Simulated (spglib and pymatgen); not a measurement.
## LuMoClO₄: a form to analyse

This cell was written in a non-standard basis with a shifted origin.

```xyz
14
Lattice="-3.3460 1.8145 -5.2698 -0.1471 5.7949 -8.3041 -3.3823 -8.1258 -3.8606" Properties=species:S:1:pos:R:3 pbc="T T T"
Cl    -2.8556     5.0579   -10.6065
Cl    -4.4213    -2.0234    -8.7891
Lu    -4.1832    -3.9959    -6.9990
Lu    -6.4760    -1.0954   -16.2572
Mo    -2.7873     2.7503    -7.8202
Mo    -4.4896     0.2843   -11.5754
O     -4.2082     0.9986   -13.1851
O     -4.3414    -6.3606    -7.0706
O     -1.5607     4.0419    -7.6792
O     -3.0687     2.0360    -6.2105
O     -1.7361    -0.2601    -5.2172
O     -2.9718    -0.5452   -10.9158
O     -2.3702    -2.8218    -6.4467
O     -2.1948     1.4802    -8.9086
```

Q: Find the space group, the conventional cell and the occupied Wyckoff positions.

A: Triclinic, point group -1, Pearson symbol aP14; the primitive cell holds 14 atoms. Sites, in one of the equivalent choices of origin:

Space group P-1 (No. 2); a = 5.940 Å, b = 6.501 Å, c = 6.940 Å, α = 73.47°, β = 77.85°, γ = 71.10°

| atom | site | symmetry | x | y | z |
|---|---|---|---|---|---|
| Lu | 2i | 1 | 0.2424 | 0.1984 | 0.8688 |
| Mo | 2i | 1 | 0.3762 | 0.3558 | 0.2675 |
| Cl | 2i | 1 | 0.0101 | 0.0250 | 0.2255 |
| O | 2i | 1 | 0.0912 | 0.5229 | 0.1902 |
| O | 2i | 1 | 0.3441 | 0.2501 | 0.5342 |
| O | 2i | 1 | 0.5767 | 0.5256 | 0.2017 |
| O | 2i | 1 | 0.4777 | 0.1297 | 0.1294 |

Coordinates from mp-556010 of the Materials Project (computed, not measured). (spglib and pymatgen; tolerance 0.01 Å.)
